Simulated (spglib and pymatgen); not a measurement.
An unreduced description of a crystal follows.

```xyz
24
Lattice="5.8404 4.8874 0.0000 11.4183 -4.8874 -10.5026 -5.8404 0.0000 0.0000" Properties=species:S:1:pos:R:3 pbc="T T T"
H      9.3130     0.9258    -5.4112
H      9.6272    -3.8125    -8.9863
H      5.6459    -1.5052    -7.3237
H      0.6837     3.6657    -0.1598
H      0.9978    -1.3708    -3.7349
H      2.8570     1.2093    -2.0724
Na     6.3320     1.0886    -5.5519
Na     3.5431     3.5030    -0.3006
O      6.1004     2.5616    -3.5354
O      6.5324    -0.3244    -7.5831
O      2.2975     2.0646    -1.8382
O      5.0864    -2.3605    -7.0895
O      8.5207     2.0123    -6.0802
O      8.8893    -2.8575    -8.7867
O     -0.1087     2.5792    -0.8289
O      3.7435     0.0285    -2.3318
O     12.7335    -0.4788   -10.2791
O      1.6872    -0.4036    -4.0091
O     10.3165     0.1077    -9.2604
O      4.1042     0.1829    -5.0278
Se     9.1745    -1.9426    -7.3300
Se     3.3718    -0.8327    -3.7423
Se    12.0011     0.5368    -8.9936
Se     0.5451     1.6467    -2.0787
```

**Question.** Determine the space group and list the independent atoms.

**Answer.** Monoclinic, point group m, Pearson symbol mP24; the primitive cell holds 24 atoms. Sites, in one of the equivalent choices of origin:

Space group Pc (No. 7); a = 5.840 Å, b = 4.887 Å, c = 11.892 Å, α = 90.00°, β = 117.97°, γ = 90.00°

| atom | site | symmetry | x | y | z |
|---|---|---|---|---|---|
| Na | 2a | 1 | 0.0063 | 0.2470 | 0.9999 |
| H | 2a | 1 | 0.2582 | 0.2498 | 0.6729 |
| H | 2a | 1 | 0.7277 | 0.2223 | 0.3312 |
| H | 2a | 1 | 0.5295 | 0.2803 | 0.0133 |
| Se | 2a | 1 | 0.6640 | 0.6401 | 0.1722 |
| Se | 2a | 1 | 0.3313 | 0.1328 | 0.3306 |
| O | 2a | 1 | 0.3330 | 0.0580 | 0.9496 |
| O | 2a | 1 | 0.6725 | 0.4323 | 0.0498 |
| O | 2a | 1 | 0.3513 | 0.5523 | 0.1468 |
| O | 2a | 1 | 0.6532 | 0.0473 | 0.3535 |
| O | 2a | 1 | 0.8559 | 0.4639 | 0.3065 |
| O | 2a | 1 | 0.1500 | 0.0544 | 0.6919 |

The structure is the DFT-relaxed one (GGA, GGA+U or r2SCAN) of Materials Project entry mp-1220990. By spglib and pymatgen, symprec 0.01 Å.
